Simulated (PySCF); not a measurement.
Gas-phase reaction: Ba + HBr = BaBr + H

Method: PySCF energies (xtb for GFN2) plus ideal-gas RRHO corrections (1 bar). Table values come from the NASA 1993 polynomials. † marks an energy on the PBE0/def2-TZVP geometry and frequencies; other levels use their own. CCSD(T) freezes the core. Open shells (unrestricted): BaBr (multiplicity 2), H (multiplicity 2); the rest are closed-shell singlets. GFN2 has no spin-polarisation term. B3LYP is the form with VWN-RPA correlation. Ba: scalar-relativistic def2 core potential, no spin-orbit coupling. Br: all electrons, no relativistic terms. CCSD(T) isn't extrapolated to the basis-set limit. The table's entry may be an old estimate for BaBr (not checked at source).

```json
[
 {"level": "table", "ΔH°(298 K), kJ": "-35.2"},
 {"level": "B3LYP/def2-TZVP†", "ΔH°(298 K), kJ": "-17.6"},
 {"level": "BLYP/def2-TZVP†", "ΔH°(298 K), kJ": "-12.7"},
 {"level": "CCSD(T)/def2-SVP†", "ΔH°(298 K), kJ": "3.3"},
 {"level": "GFN2-xTB", "ΔH°(298 K), kJ": "5.5"},
 {"level": "HF/def2-TZVP†", "ΔH°(298 K), kJ": "(withheld)"},
 {"level": "PBE/def2-SVP", "ΔH°(298 K), kJ": "(withheld)"},
 {"level": "PBE/def2-TZVP†", "ΔH°(298 K), kJ": "(withheld)"},
 {"level": "PBE0/def2-SVP†", "ΔH°(298 K), kJ": "-34.1"},
 {"level": "r2SCAN/def2-TZVP†", "ΔH°(298 K), kJ": "(withheld)"},
 {"level": "ωB97M-V/def2-TZVP†", "ΔH°(298 K), kJ": "-11.1"},
 {"level": "ωB97X-V/def2-TZVP†", "ΔH°(298 K), kJ": "-34.8"}
]
```

Problem. Fill in the missing entries.

Solution. 
- HF/def2-TZVP†, ΔH°(298 K), kJ: -86.9
- PBE/def2-SVP, ΔH°(298 K), kJ: -30.7
- PBE/def2-TZVP†, ΔH°(298 K), kJ: -33.3
- r2SCAN/def2-TZVP†, ΔH°(298 K), kJ: -62.1
